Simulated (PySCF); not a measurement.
Gas-phase reaction: 2 SnO2 + 2 F2O = Sn2O2 + 4 FO

Energies from PySCF (xtb for GFN2), thermal terms from the rigid-rotor harmonic-oscillator model, ideal gas at 1 bar. † marks an energy on the PBE0/def2-TZVP geometry and frequencies; other levels use their own. MP2 freezes the core. Open shells (unrestricted): FO (multiplicity 2, electronic degeneracy 4); the rest are closed-shell singlets. GFN2 has no spin-polarisation term. Spin-orbit splitting is ignored; it lowers the true energy and changes the entropy of FO. B3LYP is the form with VWN-RPA correlation. Sn: scalar-relativistic def2 core potential, no spin-orbit coupling. SnO2, Sn2O2: computed as isolated molecules; such fragments, hydroxides, amides, oligomers or adducts are transient or little studied in the gas. MP2 isn't extrapolated to the basis-set limit; its ΔH°(298 K) is 87.9 kJ in def2-SVP and 207.5 kJ in def2-TZVPP. The harmonic model lacks anharmonicity and excited electronic states, which grow with temperature; levels with a mode under 35 cm⁻¹ are left out.

```csv
level,"ΔE electronic, kJ","ΔH°(298 K), kJ","ΔS°(298 K), J/K","ΔG°(2500 K), kJ"
B3LYP/def2-TZVP†,22,15,178,-419
BLYP/def2-TZVP†,115,108,178,-325
GFN2-xTB,606,602,167,203
MP2/def2-SVP†,95,88,178,-346
MP2/def2-TZVPP†,215,207,178,-226
PBE/def2-SVP,55,50,175,-369
PBE0/def2-QZVP†,15,8,178,-426
PBE0/def2-SVP†,-97,-104,178,-538
PBE0/def2-TZVP,8,1,178,-433
r2SCAN/def2-TZVP†,59,52,178,-382
```
ΔH° is lowest at PBE0/def2-SVP† and highest at GFN2-xTB. No reference value is set beside these.
